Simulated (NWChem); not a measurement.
# C$_{2}$H$_{4}$FNOSi; SMILES O=C=N[SiH2]CF

Results from NWChem. Each level has its own optimisation; frequencies are unscaled. One conformer.

```
level               r C–O (Å)  r C–N (Å)  r N–Si (Å)  r C–Si (Å)  highest harmonic frequency (cm⁻¹)  lowest (cm⁻¹)  zero-point energy (kcal/mol)  dipole (D)
------------------  ---------  ---------  ----------  ----------  ---------------------------------  -------------  ----------------------------  ----------
B3LYP/3-21G             1.194      1.197       1.739       1.921                               3087             53                          38.3        3.42
Hartree-Fock/3-21G      1.171      1.176       1.726       1.918                               3278             58                          41.1        3.90
PBE0/def2-SVP           1.167      1.197       1.720       1.893                               3105             38                          38.6        2.91
```
